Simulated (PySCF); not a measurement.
Constitutional and geometric isomers with formula C2H3NO. All species are isolated molecules in the gas phase. One relaxed conformer stands for each flexible species; it need not be the lowest. Strings in code marks are SMILES.

Calculation: PBE-D3(BJ)/def2-TZVP // B3LYP-D3(BJ)/def2-TZVP (PySCF). Excitations are Tamm–Dancoff values on a coarser integration grid. The basis has no diffuse functions, so Rydberg states are missing or too high.

```tsv
species	T1 excitation (TDA) (eV)	HOMO–LUMO gap (eV)	HOMO (eV)	S1 excitation (TDA) (eV)
`[H]/N=C1\CO1`	5.45	(withheld)	-6.50	(withheld)
`N=C=CO`	2.63	2.94	-4.91	(withheld)
`NC#CO`	4.48	(withheld)	-4.84	4.75
`NC=C=O`	3.03	3.31	-5.55	3.44
```

Q: Fill in the missing entries.

A: 
- `[H]/N=C1\CO1`, HOMO–LUMO gap (eV): 5.83
- `[H]/N=C1\CO1`, S1 excitation (TDA) (eV): 6.19
- `N=C=CO`, S1 excitation (TDA) (eV): 3.16
- `NC#CO`, HOMO–LUMO gap (eV): 4.66
